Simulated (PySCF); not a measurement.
Gas-phase reaction: 4 CH3SiH + 3 C4H8 (cis-2-butene) = 4 (CH3)3Si + 2 C2H2 (acetylene)

Method: PySCF energies plus ideal-gas RRHO corrections (1 bar). S°(298 K) at PBE0/def2-TZVP differs from the NASA 1993 table for C4H8 (cis-2-butene) (-6 J/mol/K); whether the harmonic model or the table's entry is off was not settled. † marks an energy on the PBE0/def2-TZVP geometry and frequencies. MP2 freezes the core. Open shells (unrestricted): (CH3)3Si (multiplicity 2); the rest are closed-shell singlets. B3LYP is the form with VWN-RPA correlation. CH3SiH, (CH3)3Si: computed as isolated molecules; such fragments, hydroxides, amides, oligomers or adducts are transient or little studied in the gas. MP2 isn't extrapolated to the basis-set limit; its ΔH°(298 K) is -243.2 kJ in def2-SVP and -326.4 kJ in def2-TZVPP. The harmonic model lacks anharmonicity and excited electronic states, which grow with temperature; levels with a mode under 35 cm⁻¹ are left out. Internal rotation in CH3SiH, C4H8 (cis-2-butene), (CH3)3Si is treated as a harmonic vibration of one conformer, which makes the entropy rough.

ΔH° and ΔS° at 298 K: B3LYP/def2-TZVP† -212 kJ, -182 J/K; BLYP/def2-TZVP† -192 kJ, -182 J/K; MP2/def2-SVP† -243 kJ, -182 J/K.

### Question
With the heat capacities included, give log10 K (1 bar) at 600, 800, 1200, 1400, 1800 K from B3LYP/def2-TZVP†, BLYP/def2-TZVP†, MP2/def2-SVP†.

### Answer
```json
[
 {"T (K)": "600", "B3LYP/def2-TZVP†": "9.6", "BLYP/def2-TZVP†": "7.9", "MP2/def2-SVP†": "12.3"},
 {"T (K)": "800", "B3LYP/def2-TZVP†": "5.4", "BLYP/def2-TZVP†": "4.1", "MP2/def2-SVP†": "7.5"},
 {"T (K)": "1200", "B3LYP/def2-TZVP†": "1.5", "BLYP/def2-TZVP†": "0.6", "MP2/def2-SVP†": "2.8"},
 {"T (K)": "1400", "B3LYP/def2-TZVP†": "0.4", "BLYP/def2-TZVP†": "-0.3", "MP2/def2-SVP†": "1.6"},
 {"T (K)": "1800", "B3LYP/def2-TZVP†": "-1.0", "BLYP/def2-TZVP†": "-1.6", "MP2/def2-SVP†": "-0.1"}
]
```
